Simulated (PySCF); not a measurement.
Gas-phase reaction: 3 CH2FCF3 + 2 CH3 → 4 CH3CF3

Method: PySCF energies plus ideal-gas RRHO corrections (1 bar). † marks an energy on the PBE0/def2-TZVP geometry and frequencies. Open shells (unrestricted): CH3 (multiplicity 2); the rest are closed-shell singlets.

PBE0/def2-QZVP† gives ΔH°(298 K) = -570 kJ.

Question: What do PBE0/def2-SVP†, PBE/def2-TZVP†, LDA/def2-TZVP† give?

Answer: PBE0/def2-SVP†: -604 kJ; PBE/def2-TZVP†: -574 kJ; LDA/def2-TZVP†: -674 kJ. For scale, ΔH°(298 K) is -570 kJ at this level, -586 kJ at ωB97M-V/def2-TZVP†, and runs from -708 to -441 kJ over the 20 levels computed.
